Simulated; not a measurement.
# Sensitivity of the G0W0 gap of SiGeH2 (chair-type functionalised monolayer)

A base run on SiGeH2 (chair-type functionalised monolayer), then changed inputs.

Main program and level: unnamed code; G0W0 on PBE, plane waves, PAW; PAW set soft_1.

**1. The starting structure**

The cell holds 4 atoms: 1 Si, 1 Ge and 2 H. Cell: a = 3.973 Å, b = 3.973 Å, c = 30.700 Å, α = 90.0°, β = 90.0°, γ = 120.0°. Vacuum lies along c.

The structure was relaxed with PBE. The runs that relaxed it are not among those shown. The Coulomb interaction is cut off across the vacuum.

**2. The base run: 6×6×1 mesh, 378 empty bands, screening to 54 eV, PAW set soft_1 files**

G0W0 replaces the xc potential by the self-energy, built once from these orbitals. Only a window of levels is corrected, while the sums run over the empty bands that the input names. This step takes PAW set soft_1 files.

Contents of input.yaml:

```yaml
crystal:
  lattice:
    - [3.9728191049, 0.0, 0.0]
    - [-1.9864095525, 3.4405622695, 0.0]
    - [0.0, 0.0, 30.7]
  atoms:
    - { symbol: Si, position: [0.3333333333, 0.6666666667, 0.5125844937] }
    - { symbol: Ge, position: [0.6666666667, 0.3333333333, 0.4890252892] }
    - { symbol: H, position: [0.3333333333, 0.6666666667, 0.5614593608] }
    - { symbol: H, position: [0.6666666667, 0.3333333333, 0.4385406392] }
  periodic: [true, true, false]
kpoints:
  mp_grid: { grid: [6, 6, 1] }
hamiltonian:
  xc: pbe
  pseudopotentials: { kind: paw, paw: { folder: soft_1 } }
scf:
  occupations: { method: fixed }
gw:
  n_empty_bands: 378
  ecut_chi: 54.0
  qp_bands: [v2, c2]
  qp_kpoints: band_edges
  screening: { model: contour_deformation }
```

Started as:

```console
dft run input.yaml --threads 4 --pin off --max-ram 17510MiB --backend cpu --events-out ev --progress --plain --runs-dir out
```

Numbers of over 12 decimals in the logs are rounded to 6 here.

The program printed:

```text
Engine: dft, x86_64-unknown-linux-gnu
Pseudopotentials: kind: paw
Pseudopotential: Si, paw, valence charge 4, recommended cutoff 420 eV (normal), soft_1/Si.paw
Pseudopotential: Ge, paw, valence charge 14, recommended cutoff 420 eV (normal), soft_1/Ge.paw
Pseudopotential: H, paw, valence charge 1, recommended cutoff 420 eV (normal), soft_1/H.paw
Functional definition: PBE
  parameter kappa = 0.804
  parameter beta = 0.066725
  exchange = pbe_x(kappa = kappa, mu = beta*pi^2/3)
  correlation = pbe_c(beta = beta)
Crystal: 4 atoms, lattice volume = 419.630 Å³
Basis set: ecut = 420 eV, 8251 PW (Γ)
Bands: 14, of which v1, the nominal top of the filled ones, is band 10 counted from 1 (9 counted from 0)
Symmetry: 6 space group operations
Space group: P3m1 (ITA 156), of the structure as read, at distance tolerance 7.5e-5 Å
k-points: 7 of 36 (time reversal used)
Non-local potential: Si, projectors of the file, l = 0: 2, l = 1: 2, l = 2: 1
Non-local potential: Ge, projectors of the file, l = 0: 2, l = 1: 2, l = 2: 3, l = 3: 1
Non-local potential: H, projectors of the file, l = 0: 2, l = 1: 1
PAW form: soft (Blöchl's): semilocal exchange-correlation on the pseudo side does not see the compensation charge
PAW one-centre angular grid: Si, 110 points (default); XC on 64 Gauss nodes
PAW one-centre angular grid: Ge, 590 points (default); XC on 64 Gauss nodes
PAW one-centre angular grid: H, 110 points (default); XC on 64 Gauss nodes
Initial density: superposition of atomic densities (neutral atoms: chi_scale 0, normalization atom)
Initial wavefunctions: pseudopotential atomic-orbital guess
Functional: x = pbe(κ = 0.804, μ = 0.219515), c = pbe(β = 0.066725)
SCF iter   1: F=—  HF=-4962.890785 eV  |F-HF|=—  |Δ(HF+E_count)|=         —  Δρ=2.40e-2  dr2=2.10e0  ethr=3.10e-3  ⟨swp⟩=6.9  Hψ=603  notcnv=0  defer=13
preconditioner: auto → none  [insulator: Δε(μ)=1.937 eV  Ē_g=9.481 eV  n_scr=16 (ndim 8)  ℏωp=5.7 eV  f_vac=0.780  ε∞_Penn≈1.4]
SCF iter   2: F=—  HF=-4962.318690 eV  |F-HF|=—  |Δ(HF+E_count)|=   5.72e-1  Δρ=9.25e-3  dr2=3.06e-1  ethr=3.10e-3  ⟨swp⟩=3.0  Hψ=216  notcnv=0  defer=11
SCF iter   3: F=—  HF=-4962.268231 eV  |F-HF|=—  |Δ(HF+E_count)|=   5.05e-2  Δρ=2.19e-3  dr2=1.30e-1  ethr=1.53e-3  ⟨swp⟩=3.9  Hψ=224  notcnv=0  defer=14
SCF iter   4: F=—  HF=-4962.243485 eV  |F-HF|=—  |Δ(HF+E_count)|=   2.47e-2  Δρ=1.08e-3  dr2=8.60e-3  ethr=6.49e-4  ⟨swp⟩=4.1  Hψ=199  notcnv=0  defer=14
SCF iter   5: F=—  HF=-4962.242244 eV  |F-HF|=—  |Δ(HF+E_count)|=   1.24e-3  Δρ=3.91e-4  dr2=2.95e-4  ethr=4.30e-5  ⟨swp⟩=3.6  Hψ=189  notcnv=0  defer=14
SCF iter   6: F=—  HF=-4962.242312 eV  |F-HF|=—  |Δ(HF+E_count)|=   6.88e-5  Δρ=7.33e-5  dr2=1.09e-5  ethr=1.47e-6  ⟨swp⟩=3.0  Hψ=208  notcnv=0  defer=14
[...]
E_kinetic    = 158.704240
  E_local      = -20404.775334  (includes V_loc(G=0)·N_el)
  E_nonlocal   = 242.689234
  E_hartree    = 10025.388439
  E_xc         = -144.628374
  E_vxc        = -134.091460  (∫ρ·V_xc dr)
  E_paw        = -2527.399999  (= ΣΔE_a)
  E_vpaw       = -296.935231  (= ΣTr[D̂ρ^β])
  E_aug_tail   = -0.001864  (compensation charges beyond the density's cutoff)
  E_ewald      = 7687.781339
  E_smearing   = -0.000000  (= −TS)
  E_closure    = -0.000000  (closes the sum)
  Σ components = -4962.242318   (vs F -4962.242318, Δ=0.00e0)
--- Band table (eV; the first three rows and the last of 7) ---
  k-point 0: bands = [... 6 lower, -10.9946, -7.5104, -5.0524, -5.0524, -3.2576, -1.0956, -1.0180, -1.0180]
  k-point 1: bands = [... 6 lower, -10.9862, -7.5325, -6.8914, -5.5570, -2.3329, -0.9057 (-0.9057°), -0.6388, -0.0534]
  k-point 2: bands = [... 6 lower, -11.4159, -8.4340, -7.6217, -6.2502, -2.7957, -0.7463, -0.3493, 0.7241]
  k-point 6: bands = [... 6 lower, -12.5900, -8.3113, -8.0962, -7.9759, -0.8191, -0.4713, -0.1950, 1.6852]
  ° read free of the cell's end (the report's vacuum.weakly_bound_levels)
--- G₀W₀: contour deformation, 6 samples at zero and on the imaginary axis and 2 off it, 36 q-points, 378 empty bands' worth ---
  eigenvalues of the whole cell's RPA ε∞ on this k-mesh (on a slab, of 1 + 4πα/V) = 1.1141, 2.6945, 2.6945; static W/v taken at q = 0 is 0.580630
  gw.qp_kpoints: band_edges: 5 of 7 stored k-points solved, in 1 pass; an edge of the gap read off the rows below is read off those points alone
    valence top: of the k-points left out ik 5 came nearest to being solved in a further pass, in band 10 (counted from 1, as in the quasiparticle table): it holds the edge there only if its correction is more favourable than any solved in that band by at least 2.298 eV; those differ by 0.119 eV
    conduction bottom: of the k-points left out ik 5 came nearest to being solved in a further pass, in band 11 (counted from 1, as in the quasiparticle table): it holds the edge there only if its correction is more favourable than any solved in that band by at least 1.730 eV; those differ by 0.163 eV
    ik  band        ε_KS         Σx   Σc(E_QP)       V_xc       Z   E_QP_lin       E_QP  E_QP is
     0     9     -5.0524   -15.0437     1.0280   -13.4893  0.7355    -5.5891    -5.5787  root
     0    10     -5.0524   -15.0437     1.0280   -13.4893  0.7355    -5.5891    -5.5787  root
     0    11     -3.2576    -9.1061    -3.0704   -12.9509  0.7431    -2.4583    -2.4832  root
     0    12     -1.0956    -2.7751    -2.3398    -5.6896  0.8027    -0.5083    -0.5209  root
     1     9     -6.8914   -14.9098     1.6032   -12.6969  0.7131    -7.5172    -7.5011  root
     1    10     -5.5570   -14.8642     1.1701   -13.1325  0.7304    -6.1312    -6.1186  root
     1    11     -2.3329    -7.6512    -3.3199   -11.6677  0.7394    -1.6152    -1.6364  root
     1    12     -0.9057    -4.4556    -2.9341    -8.0540  0.7659    -0.2215    -0.2413  root
[...]
4     9     -7.6372   -16.0452     2.6563   -12.4143  0.7110    -8.6638    -8.6118  root
     4    10     -6.6039   -14.4900     1.5165   -12.3281  0.7186    -7.2683    -7.2492  root
     4    11     -1.1860    -6.0697    -3.4437   -10.1957  0.7427    -0.4814    -0.5037  root
     4    12     -1.0832    -6.5735    -3.5538   -10.8160  0.7315    -0.3714    -0.3945  root
[key lines of the parts left out:]
SCF converged after 8 iterations
Free energy (F): -4962.242318 eV
Fermi energy:    -5.052354 eV
```

The job ended after 45 s (4 threads of AMD EPYC 9R45, shared host; peak memory 3.8 GiB).

Numbers from this step:

| Property | Result |
| --- | --- |
| bands summed | 388 |
| plane waves in the screening matrix | 403 |
| q-points in the mesh | 36 |
| G0W0 gap on the mesh | 3.095 eV |
| k of the valence top | 0, 0, 0 |
| k of the conduction bottom | 0, 0, 0 |
| starting gap on the mesh | 1.795 eV |
| Z at the valence top | 0.7355 |
| Z at the conduction bottom | 0.7431 |
| least direct G0W0 gap on the computed points | 3.095 eV |

The gap on the mesh goes from 1.79 eV to 3.10 eV, a correction of +1.30 eV. Between the two edge states, bare exchange in place of the xc potential would open the gap by 5.40 eV, and correlation takes back 4.10 eV.

**3. Variant: frequency model**

input.yaml, as its differences from that of step 2:

```diff
@@ -23,2 +23,2 @@
   qp_kpoints: band_edges
-  screening: { model: contour_deformation }
+  screening: { model: godby_needs }
```

The program printed:

```text
[...]
Crystal: 4 atoms, lattice volume = 419.630 Å³
Basis set: ecut = 420 eV, 8251 PW (Γ)
Bands: 14, of which v1, the nominal top of the filled ones, is band 10 counted from 1 (9 counted from 0)
[... 1 set-up line left out ...]
[...]
k-points: 7 of 36 (time reversal used)
[...]
SCF iter   1: F=—  HF=-4962.890785 eV  |F-HF|=—  |Δ(HF+E_count)|=         —  Δρ=2.40e-2  dr2=2.10e0  ethr=3.10e-3  ⟨swp⟩=6.9  Hψ=603  notcnv=0  defer=13
[...]
SCF iter   8: F=-4962.242318 eV  HF=-4962.242318 eV  |F-HF|=1.75e-8  |Δ(HF+E_count)|=   3.95e-7  Δρ=2.98e-6  dr2=4.25e-8  ethr=5.00e-10  ⟨swp⟩=12.7  Hψ=647  notcnv=0
SCF 1 converged in 8 iterations: F = -4962.242318 eV  dr2 = 4.25e-8
[...]
NSCF: frozen V_eff on 7 k-points
G₀W₀ screening: q 1/7
[... further progress lines ...]
SCF converged after 8 iterations
Free energy (F): -4962.242318 eV
[...]
Internal energy: -4962.242318 eV  (E = F + TS)
E sigma→0 (E₀):  -4962.242318 eV
Fermi energy:    -5.052354 eV
[...]
--- Band table (eV; the first three rows and the last of 7) ---
  k-point 0: bands = [... 6 lower, -10.9946, -7.5104, -5.0524, -5.0524, -3.2576, -1.0956, -1.0180, -1.0180]
  k-point 1: bands = [... 6 lower, -10.9862, -7.5325, -6.8914, -5.5570, -2.3329, -0.9057 (-0.9057°), -0.6388, -0.0534]
  k-point 2: bands = [... 6 lower, -11.4159, -8.4340, -7.6217, -6.2502, -2.7957, -0.7463, -0.3493, 0.7241]
  k-point 6: bands = [... 6 lower, -12.5900, -8.3113, -8.0962, -7.9759, -0.8191, -0.4713, -0.1950, 1.6852]
  ° read free of the cell's end (the report's vacuum.weakly_bound_levels)
--- G₀W₀: ω_p = 27.3376 eV, 36 q-points, 378 empty bands' worth ---
[...]
GN-PPA: 1296590/5180743 pairs with Re ω̃² < 0 across q-mesh
[...]
0     9     -5.0524   -15.0437     0.9799   -13.4893  0.7720    -5.6307    -5.6269  root
     0    10     -5.0524   -15.0437     0.9799   -13.4893  0.7720    -5.6307    -5.6269  root
     0    11     -3.2576    -9.1061    -3.0378   -12.9509  0.7785    -2.4426    -2.4506  root
     0    12     -1.0956    -2.7751    -2.3220    -5.6896  0.8410    -0.4986    -0.5030  root
     1     9     -6.8914   -14.9098     1.5206   -12.6969  0.7587    -7.5905    -7.5836  root
     1    10     -5.5570   -14.8642     1.1129   -13.1325  0.7685    -6.1805    -6.1758  root
     1    11     -2.3329    -7.6512    -3.2941   -11.6677  0.7777    -1.6035    -1.6105  root
     1    12     -0.9057    -4.4556    -2.8977    -8.0540  0.8084    -0.1981    -0.2050  root
[...]
4     9     -7.6372   -16.0452     2.5420   -12.4143  0.7582    -8.7456    -8.7260  root
     4    10     -6.6039   -14.4900     1.4333   -12.3281  0.7617    -7.3399    -7.3325  root
     4    11     -1.1860    -6.0697    -3.4060   -10.1957  0.7862    -0.4583    -0.4660  root
     4    12     -1.0832    -6.5735    -3.5059   -10.8160  0.7775    -0.3384    -0.3467  root
```

Run time: 49 s. Hardware: 4 threads; peak memory 3.8 GiB; 3.1 min of CPU time.

The G0W0 gap on the mesh is 3.176 eV.

Against the base:

| setting | base | variant |
| --- | --- | --- |
| frequency model | contour deformation | plasmon pole |

| quantity | variant | base |
| --- | --- | --- |
| starting gap on the mesh | 1.795 | 1.795 |
| G0W0 gap on the mesh | 3.176 | 3.095 |
| least direct G0W0 gap on the computed points | 3.176 | 3.095 |
| Z at the valence top | 0.772 | 0.736 |
| Z at the conduction bottom | 0.778 | 0.743 |

**4. Summary of results**

* base: 3.10 eV, 45 s
* frequency model: 3.18 eV, 49 s

What this shows: Frequency model: the gap moves by +0.08 eV. All runs here use a coarse mesh and modest cutoffs; they test settings and are not final values. The mesh in the plane is coarse for a sheet; gap and any exciton binding can still move on denser ones. The many-body steps are scalar-relativistic: spin-orbit coupling is not in them.

[Paths, hosts, dates, memory and timing lines, banners, echoed tables and standing remarks are left out of the program output.]

[Logs are printed without paths, hosts, clocks, repeated set-up lines and the standing remarks that a program may print on its own settings, such as how far it seeks lower states.]

[Runs of the session that timed out or met a known fault of the program may be left out.]

[Cells called generated may have been cut or substituted from an entry of the Crystallography Open Database or the Materials Project.]

[Hosts, paths, dates, database ids (printed as entryN), source tags and the programs' standing remarks are cut or masked in the printed files.]
